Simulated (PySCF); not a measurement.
Gas-phase reaction: 2 MoOF4 + 4 ClO ⇌ 2 MoO2Cl2 + O2 + 4 F2

Method: PySCF energies plus ideal-gas RRHO corrections (1 bar). † marks an energy on the PBE0/def2-TZVP geometry and frequencies; other levels use their own. Open shells (unrestricted): ClO (multiplicity 2, electronic degeneracy 4), O2 (multiplicity 3); the rest are closed-shell singlets. Spin-orbit splitting is ignored; it lowers the true energy and changes the entropy of ClO. Mo: scalar-relativistic def2 core potential, no spin-orbit coupling. The harmonic model lacks anharmonicity and excited electronic states, which grow with temperature; levels with a mode under 35 cm⁻¹ are left out. Soft modes under 120 cm⁻¹ make the harmonic entropy rough for MoOF4, MoO2Cl2.

```json
[
 {"level": "PBE/def2-SVP", "ΔE electronic, kJ": "948", "ΔH°(298 K), kJ": "947", "ΔS°(298 K), J/K": "112", "ΔG°(800 K), kJ": "861"},
 {"level": "PBE/def2-TZVP†", "ΔE electronic, kJ": "992", "ΔH°(298 K), kJ": "993", "ΔS°(298 K), J/K": "111", "ΔG°(800 K), kJ": "907"},
 {"level": "PBE0/def2-QZVP†", "ΔE electronic, kJ": "1064", "ΔH°(298 K), kJ": "1065", "ΔS°(298 K), J/K": "111", "ΔG°(800 K), kJ": "979"},
 {"level": "PBE0/def2-SVP†", "ΔE electronic, kJ": "948", "ΔH°(298 K), kJ": "949", "ΔS°(298 K), J/K": "111", "ΔG°(800 K), kJ": "863"},
 {"level": "PBE0/def2-TZVP", "ΔE electronic, kJ": "1010", "ΔH°(298 K), kJ": "1011", "ΔS°(298 K), J/K": "111", "ΔG°(800 K), kJ": "925"},
 {"level": "ωB97M-V/def2-TZVP†", "ΔE electronic, kJ": "1015", "ΔH°(298 K), kJ": "1016", "ΔS°(298 K), J/K": "111", "ΔG°(800 K), kJ": "931"}
]
```
ΔH° is lowest at PBE/def2-SVP and highest at PBE0/def2-QZVP†. No reference value is set beside these.
